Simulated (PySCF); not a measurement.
Gas-phase reaction: B(OH)3 + 3 BCl2 → B + 3 BCl2OH

Computed with PySCF and rigid-rotor harmonic-oscillator thermochemistry at 1 bar. † marks an energy on the PBE0/def2-TZVP geometry and frequencies; other levels use their own. MP2 and CCSD(T) freeze the core. Open shells (unrestricted): BCl2 (multiplicity 2), B (multiplicity 2); the rest are closed-shell singlets. Spin-orbit splitting is ignored; it lowers the true energy and changes the entropy of B. BCl2OH: computed as isolated molecules; such fragments, hydroxides, amides, oligomers or adducts are transient or little studied in the gas. MP2 isn't extrapolated to the basis-set limit. CCSD(T) isn't extrapolated to the basis-set limit.

MP2/def2-SVP† gives ΔH°(298 K) = -160 kJ.

What do CCSD(T)/def2-TZVPP†, PBE0/def2-TZVP, PBE0/def2-QZVP† give?

CCSD(T)/def2-TZVPP†: -177 kJ; PBE0/def2-TZVP: -118 kJ; PBE0/def2-QZVP†: -117 kJ. For scale, ΔH°(298 K) is -160 kJ at this level, -184 kJ at ωB97M-V/def2-TZVP†, and runs from -184 to 72 kJ over the 20 levels computed.
